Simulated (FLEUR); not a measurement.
# Ni2H: which magnetic order is lowest, part 2 of 3

Does Ni2H prefer parallel or opposed moments?

FLEUR MaX-R8.1; PBE; all-electron FLAPW, Dirac cores, scalar-relativistic bands.

So far. Step 2 (Run 1 (ferro ++)): After 38 cycles the largest moment stands at 0.290 μB.

## 3. Run 2 (antiferro +-)

Reversing part of the moments tests the sign of the couplings between them.

Contents of inp.xml:

```
<?xml version="1.0" encoding="UTF-8" standalone="no"?>
<fleurInput fleurInputVersion="0.39">
   <comment>
      Ni2H
   </comment>
   <calculationSetup>
      <cutoffs Kmax="4.4" Gmax="13.2" GmaxXC="13.2" numbands="0"/>
      <scfLoop itmax="90" minDistance="0.00002" maxIterBroyd="15" imix="Anderson" alpha="0.05" precondParam="0.0" spinf="2.0" sdNocoIR="T"/>
      <coreElectrons ctail="T" frcor="F" kcrel="0" coretail_lmax="0"/>
      <xcFunctional name="pbe" relativisticCorrections="F"/>
      <magnetism jspins="2"/>
      <soc l_soc="F" theta="0.0" phi="0.0" spav="F"/>
      <expertModes spex="0" secvar="F"/>
      <geometryOptimization l_f="F" forcealpha="1.0" forcemix="BFGS" epsdisp="0.00001" epsforce="0.00001"/>
      <ldaU l_linMix="F" mixParam="0.05" spinf="1.0"/>
   </calculationSetup>
   <cell>
      <bzIntegration valenceElectrons="37.0" mode="hist" fermiSmearingEnergy="0.00183747">
         <kPointListSelection listName="default-1"/>
         <xi:include xmlns:xi="http://www.w3.org/2001/XInclude" href="kpts.xml"> </xi:include>
      </bzIntegration>
      <xi:include xmlns:xi="http://www.w3.org/2001/XInclude" href="sym.xml"> </xi:include>
      <bulkLattice scale="1.0">
         <bravaisMatrix>
            <row-1>    5.0266734765554988    -0.0000000000377945     0.0000000000000000</row-1>
            <row-2>   -2.5133367382399552     4.3532269272473423     0.0000000000000000</row-2>
            <row-3>    0.0000000000000000     0.0000000000000000     8.1825141195180002</row-3>
         </bravaisMatrix>
      </bulkLattice>
   </cell>
   <atomSpecies>
      <species name="Nickel (Ni1.001" element="Ni" atomicNumber="28">
         <mtSphere radius="2.33" gridPoints="771" logIncrement="0.016"/>
         <atomicCutoffs lmax="8" lnonsphr="6"/>
         <electronConfig flipSpins="F">
            <coreConfig>(1s1/2) (2s1/2) (2p1/2) (2p3/2)</coreConfig>
            <valenceConfig>(3s1/2) (3p1/2) (3p3/2) (4s1/2) (3d3/2) (3d5/2)</valenceConfig>
            <stateOccupation state="(3d3/2)" spinUp="1.6" spinDown="1.6"/>
            <stateOccupation state="(3d5/2)" spinUp="2.9005" spinDown="1.8995"/>
         </electronConfig>
         <energyParameters s="4" p="4" d="3" f="4"/>
         <lo type="SCLO" l="0" n="3" eDeriv="0"/>
         <lo type="SCLO" l="1" n="3" eDeriv="0"/>
      </species>
      <species name="Nickel (Ni-1.001" element="Ni" atomicNumber="28">
         <mtSphere radius="2.33" gridPoints="771" logIncrement="0.016"/>
         <atomicCutoffs lmax="8" lnonsphr="6"/>
         <electronConfig flipSpins="F">
            <coreConfig>(1s1/2) (2s1/2) (2p1/2) (2p3/2)</coreConfig>
            <valenceConfig>(3s1/2) (3p1/2) (3p3/2) (4s1/2) (3d3/2) (3d5/2)</valenceConfig>
            <stateOccupation state="(3d3/2)" spinUp="1.6" spinDown="1.6"/>
            <stateOccupation state="(3d5/2)" spinUp="1.8995" spinDown="2.9005"/>
         </electronConfig>
         <energyParameters s="4" p="4" d="3" f="4"/>
         <lo type="SCLO" l="0" n="3" eDeriv="0"/>
         <lo type="SCLO" l="1" n="3" eDeriv="0"/>
      </species>
      <species name="Hydrogen (H)" element="H" atomicNumber="1">
         <mtSphere radius="1.01" gridPoints="335" logIncrement="0.024"/>
         <atomicCutoffs lmax="6" lnonsphr="4"/>
         <electronConfig flipSpins="F">
            <coreConfig></coreConfig>
            <valenceConfig>(1s1/2)</valenceConfig>
            <stateOccupation state="(1s1/2)" spinUp="0.500000" spinDown="0.500000"/>
         </electronConfig>
         <energyParameters s="1" p="2" d="3" f="4"/>
      </species>
   </atomSpecies>
   <atomGroups>
      <atomGroup species="Nickel (Ni1.001">
         <relPos label="                   1">-1.000/3.000 1.000/3.000 -.1970000000</relPos>
         <force calculate="T" relaxXYZ="TTT"/>
      </atomGroup>
      <atomGroup species="Nickel (Ni-1.001">
         <relPos label="                   2">1.000/3.000 -1.000/3.000 .2540000000</relPos>
         <force calculate="T" relaxXYZ="TTT"/>
      </atomGroup>
      <atomGroup species="Hydrogen (H)">
         <relPos label="                   3">.0000000000 .0000000000 .0270000000</relPos>
         <force calculate="T" relaxXYZ="TTT"/>
      </atomGroup>
   </atomGroups>
   <output dos="F" band="F" slice="F">
      <bandDOS minEnergy="-.5*Htr" maxEnergy="0.5*Htr" sigma="0.015" storeEVData="T"/>
      <plotting iplot="0" polar="F">
         <plot TwoD="T" vec1="  1.0  0.0  0.0" vec2="  0.0  1.0  0.0" vec3="  0.0  0.0  1.0" zero="  0.0  0.0  0.0" file="plot"/>
      </plotting>
      <moessbauerParams electricFieldGradient="F" isomerShift="F" coreHyperfine="F" valenceHyperfine="F"/>
   </output>
</fleurInput>
```

Contents of crystal.txt:

```
Ni2H
&input film=F cartesian=F /
2.66000105048  -0.00000000002  0.00000000000
-1.33000052522  2.30362848382  0.00000000000
0.00000000000  0.00000000000  4.33000000000
1.8897261246
1.0 1.0 1.0

3
28 0.66666666667  0.33333333333  0.80300000000 : 1.001
28 0.33333333333  0.66666666667  0.25400000000 : -1.001
1 0.00000000000  0.00000000000  0.02700000000

&kpt div1=12 div2=12 div3=6 gamma=T /
```

On the command line:

```console
$ OMP_NUM_THREADS=1 inpgen -f crystal.txt > inpgen.log  # inp.xml is then edited as shown
$ OMP_NUM_THREADS=1 mpirun -n 4 fleur_MPI > fleur.log
```

The log of the run:

```text
[banner, memory and clock lines left out]
Welcome to FLEUR        (www.flapw.de)
      MaX-Release 8.1          (www.max-centre.eu)

 ========== k-point set info ==========
 Selected k-point list: default-1
 k-point list type: mesh
 12 x 12 x 6
 Number of k points: 100

 ------------Calculation Setup---------------------------
 Number of PE/node        :            4
 Number of OMP-threads    :            1
 k-points in parallel     :            4
 pe's per k-point         :            1
 No of k-point loops      :           25
 Eigenvalue solver        :       lapack
 Number of basis functions:          288
 Approximate size of matrices (H+S) per k-point:         0.002 GB
Nuclear radius smaller than smallest radial mesh point for atom type 3 -- skipping its core isomer shift
 Iteration:     1   Distance:      17.62687447 me/bohr^3
Nuclear radius smaller than smallest radial mesh point for atom type 3 -- skipping its core isomer shift
 Iteration:     2   Distance:      15.98623995 me/bohr^3
Nuclear radius smaller than smallest radial mesh point for atom type 3 -- skipping its core isomer shift
 Iteration:     3   Distance:      12.16141938 me/bohr^3
Nuclear radius smaller than smallest radial mesh point for atom type 3 -- skipping its core isomer shift
 Iteration:     4   Distance:      10.90166917 me/bohr^3
Nuclear radius smaller than smallest radial mesh point for atom type 3 -- skipping its core isomer shift
 Iteration:     5   Distance:       8.39187030 me/bohr^3
Nuclear radius smaller than smallest radial mesh point for atom type 3 -- skipping its core isomer shift
 Iteration:     6   Distance:       7.11388733 me/bohr^3
Nuclear radius smaller than smallest radial mesh point for atom type 3 -- skipping its core isomer shift
 Iteration:     7   Distance:       4.81189196 me/bohr^3
Nuclear radius smaller than smallest radial mesh point for atom type 3 -- skipping its core isomer shift
 Iteration:     8   Distance:       4.73889646 me/bohr^3
Nuclear radius smaller than smallest radial mesh point for atom type 3 -- skipping its core isomer shift
 Iteration:     9   Distance:       2.85222061 me/bohr^3
Nuclear radius smaller than smallest radial mesh point for atom type 3 -- skipping its core isomer shift
 Iteration:    10   Distance:       2.12700108 me/bohr^3
Nuclear radius smaller than smallest radial mesh point for atom type 3 -- skipping its core isomer shift
[... 44 iterations left out ...]
 Iteration:    55   Distance:       0.00007434 me/bohr^3
Nuclear radius smaller than smallest radial mesh point for atom type 3 -- skipping its core isomer shift
 Iteration:    56   Distance:       0.00004824 me/bohr^3
Nuclear radius smaller than smallest radial mesh point for atom type 3 -- skipping its core isomer shift
 Iteration:    57   Distance:       0.00002558 me/bohr^3
Nuclear radius smaller than smallest radial mesh point for atom type 3 -- skipping its core isomer shift
 Iteration:    58   Distance:       0.00002543 me/bohr^3
Nuclear radius smaller than smallest radial mesh point for atom type 3 -- skipping its core isomer shift
 Iteration:    59   Distance:       0.00002538 me/bohr^3
Nuclear radius smaller than smallest radial mesh point for atom type 3 -- skipping its core isomer shift
 Iteration:    60   Distance:       0.00002433 me/bohr^3
Nuclear radius smaller than smallest radial mesh point for atom type 3 -- skipping its core isomer shift
 Iteration:    61   Distance:       0.00002424 me/bohr^3
Nuclear radius smaller than smallest radial mesh point for atom type 3 -- skipping its core isomer shift
 Iteration:    62   Distance:       0.00002260 me/bohr^3
Nuclear radius smaller than smallest radial mesh point for atom type 3 -- skipping its core isomer shift
 Iteration:    63   Distance:       0.00002035 me/bohr^3
Nuclear radius smaller than smallest radial mesh point for atom type 3 -- skipping its core isomer shift
 Iteration:    64   Distance:       0.00001980 me/bohr^3

 ********************************************************************
 Run finished successfully
 Stop message:
   all done
 ********************************************************************

--- out.xml (last complete iteration) ---
<iteration numberForCurrentRun="   64" overallNumber="   64">
         [... left out ...]
         <bandgap value="0.0000001939" units="eV"/>
         <sumValenceSingleParticleEnergies value="-34.3144711658" units="Htr"/>
         <FermiEnergy value="0.2793305542" units="Htr"/>
         <valenceDensity>
            <mtCharges spin="1">
               <mtCharge atomType="1" total="8.5840324" s="1.1926177" p="3.1969165" d="4.1759845" f="0.0144017"/>
               <mtCharge atomType="2" total="8.5818624" s="1.1923836" p="3.1958253" d="4.1752743" f="0.0143004"/>
               <mtCharge atomType="3" total="0.2263737" s="0.2110597" p="0.0140853" d="0.0011148" f="0.0001021"/>
            </mtCharges>
            <mtCharges spin="2">
               <mtCharge atomType="1" total="8.5840357" s="1.1926177" p="3.1969165" d="4.1759878" f="0.0144017"/>
               <mtCharge atomType="2" total="8.5818598" s="1.1923836" p="3.1958253" d="4.1752718" f="0.0143004"/>
               <mtCharge atomType="3" total="0.2263737" s="0.2110597" p="0.0140853" d="0.0011148" f="0.0001021"/>
            </mtCharges>
            <spinDependentCharge spin="1" total="18.4999996" interstitial="1.1077312" mtSpheres="17.3922684"/>
            <spinDependentCharge spin="2" total="18.5000004" interstitial="1.1077312" mtSpheres="17.3922692"/>
            <totalCharge value="37.0000000000"/>
         </valenceDensity>
         [... left out ...]
         <magneticMomentsInMTSpheres units="muBohr">
            <globalMagMoment atomType="1" vec="0.00000   0.00000   0.00000"/>
            <localMagMoment atomType="1" vec="0.00000   0.00000   0.00000"/>
            <globalMagMoment atomType="2" vec="0.00000   0.00000   0.00000"/>
            <localMagMoment atomType="2" vec="0.00000   0.00000   0.00000"/>
            <globalMagMoment atomType="3" vec="0.00000   0.00000   0.00000"/>
            <localMagMoment atomType="3" vec="0.00000   0.00000   0.00000"/>
         </magneticMomentsInMTSpheres>
         [... left out ...]
         <totalEnergy value="    -3042.2369886941" units="Htr">
            <sumOfEigenvalues value="    -1746.2067101453">
               <coreElectrons value="-1711.8922389796"/>
               <valenceElectrons value="-34.3144711658"/>
            </sumOfEigenvalues>
            <densityCoulombPotentialIntegral value="-4671.0513075347"/>
            <densityEffectivePotentialIntegral value="-4836.7566567909"/>
            <chargeDenXCDenIntegral value="-127.5572302841"/>
            <FockExchangeEnergyValence value="0.0000000000"/>
            <FockExchangeEnergyCore value="0.0000000000"/>
         [... left out ...]
            <tkbTimesEntropy value="0.0015832529"/>
            <freeEnergy value="-3042.2385719471"/>
            <extrapolationTo0K value="-3042.2377803206"/>
         </totalEnergy>
         <densityConvergence units="me/bohr^3">
            <chargeDensity spin="1" distance="0.0000097349"/>
            <chargeDensity spin="2" distance="0.0000105832"/>
            <overallChargeDensity distance="0.0000046278"/>
            <spinDensity distance="0.0000198023"/>
         </densityConvergence>
      </iteration>
```

Wall time 2.8 min (4 MPI ranks of Intel Xeon Platinum 8259CL at 2.50GHz (Skylake/Cascade Lake), shared host); peak memory 0.32 GiB; 11 min of CPU time.

The spin moment in the muffin-tin sphere vanishes on all atoms.

Read from the output:

```yaml
free_energy: -82783.5288 eV
program_s_band_gap_on_this_mesh_in_a_metal_only_a_level_spacing: 1.94e-7 eV
final_state: non-magnetic
```

It lies 4.67 meV a seeded atom over the first start.

## 4. Run 3 (antiferro q=(0,0,1/2) +-+-)

An opposed order shows whether neighbours prefer unlike signs.

This order needs a doubled cell of 6 atoms. The mesh is halved along the doubled vector, so that both cells sample the same points. The k list default-1 (kpts.xml, not shown) is a Γ-centred 12×12×3 mesh.

inp.xml, as its differences from that of step 3:

```diff
@@ -17,3 +17,3 @@
    <cell>
-      <bzIntegration valenceElectrons="37.0" mode="hist" fermiSmearingEnergy="0.00183747">
+      <bzIntegration valenceElectrons="74.0" mode="hist" fermiSmearingEnergy="0.00183747">
          <kPointListSelection listName="default-1"/>
@@ -26,3 +26,3 @@
             <row-2>   -2.5133367382399552     4.3532269272473423     0.0000000000000000</row-2>
-            <row-3>    0.0000000000000000     0.0000000000000000     8.1825141195180002</row-3>
+            <row-3>    0.0000000000000000     0.0000000000000000    16.3650282390360005</row-3>
          </bravaisMatrix>
@@ -70,3 +70,3 @@
       <atomGroup species="Nickel (Ni1.001">
-         <relPos label="                   1">-1.000/3.000 1.000/3.000 -.1970000000</relPos>
+         <relPos label="                   1">-1.000/3.000 1.000/3.000 .4015000000</relPos>
          <force calculate="T" relaxXYZ="TTT"/>
@@ -74,3 +74,11 @@
       <atomGroup species="Nickel (Ni-1.001">
-         <relPos label="                   2">1.000/3.000 -1.000/3.000 .2540000000</relPos>
+         <relPos label="                   2">-1.000/3.000 1.000/3.000 -.0985000000</relPos>
+         <force calculate="T" relaxXYZ="TTT"/>
+      </atomGroup>
+      <atomGroup species="Nickel (Ni1.001">
+         <relPos label="                   3">1.000/3.000 -1.000/3.000 .1270000000</relPos>
+         <force calculate="T" relaxXYZ="TTT"/>
+      </atomGroup>
+      <atomGroup species="Nickel (Ni-1.001">
+         <relPos label="                   4">1.000/3.000 -1.000/3.000 -.3730000000</relPos>
          <force calculate="T" relaxXYZ="TTT"/>
@@ -78,3 +86,7 @@
       <atomGroup species="Hydrogen (H)">
-         <relPos label="                   3">.0000000000 .0000000000 .0270000000</relPos>
+         <relPos label="                   5">.0000000000 .0000000000 .0135000000</relPos>
+         <force calculate="T" relaxXYZ="TTT"/>
+      </atomGroup>
+      <atomGroup species="Hydrogen (H)">
+         <relPos label="                   6">.0000000000 .0000000000 -.4865000000</relPos>
          <force calculate="T" relaxXYZ="TTT"/>
```

Contents of crystal.txt:

```
Ni2H
&input film=F cartesian=F /
2.66000105048  -0.00000000002  0.00000000000
-1.33000052522  2.30362848382  0.00000000000
0.00000000000  0.00000000000  8.66000000000
1.8897261246
1.0 1.0 1.0

6
28 0.66666666667  0.33333333333  0.40150000000 : 1.001
28 0.66666666667  0.33333333333  0.90150000000 : -1.001
28 0.33333333333  0.66666666667  0.12700000000 : 1.001
28 0.33333333333  0.66666666667  0.62700000000 : -1.001
1 0.00000000000  0.00000000000  0.01350000000
1 0.00000000000  0.00000000000  0.51350000000

&kpt div1=12 div2=12 div3=3 gamma=T /
```

The log of the run:

```text
[banner, memory and clock lines left out]
Welcome to FLEUR        (www.flapw.de)
      MaX-Release 8.1          (www.max-centre.eu)

 ========== k-point set info ==========
 Selected k-point list: default-1
 k-point list type: mesh
 0 x 0 x 0
 Number of k points: 52

 [... set-up left out ...]
 Iteration:     1   Distance:      17.50274827 me/bohr^3
Nuclear radius smaller than smallest radial mesh point for atom type 5 -- skipping its core isomer shift
Nuclear radius smaller than smallest radial mesh point for atom type 6 -- skipping its core isomer shift
[...]
<sumOfEigenvalues value="    -3492.4138973185">
               <coreElectrons value="-3423.7846882426"/>
               <valenceElectrons value="-68.6292090759"/>
            </sumOfEigenvalues>
         [... left out ...]
            <freeEnergy value="-6084.4771416304"/>
            <extrapolationTo0K value="-6084.4755584249"/>
         </totalEnergy>
         <densityConvergence units="me/bohr^3">
            <chargeDensity spin="1" distance="0.0273057295"/>
            <chargeDensity spin="2" distance="0.0346437851"/>
            <overallChargeDensity distance="0.0571594941"/>
            <spinDensity distance="0.0249876299"/>
         </densityConvergence>
      </iteration>
```

Wall time 10 min (4 MPI ranks); peak memory 0.45 GiB.

The run stopped without converging, so none of its numbers is a property of the system.

After 90 cycles the density distance stands at 0.057 me/bohr³, above the threshold of 2e-05.

(Continued in part 3 of 3.)

[Logs and program files are shortened in this print: banners, set-up blocks, solver, clock and traceback lines can be left out without a mark of their own.]

[Logs are printed without paths, hosts, clocks, repeated set-up lines and the standing remarks that a program may print on its own settings, such as how far it seeks lower states.]

[Hosts, paths, dates, database ids (printed as entryN), source tags and the programs' standing remarks are cut or masked in the printed files.]

[Where a cell is said to come from a database of computed structures, the database is the Materials Project.]
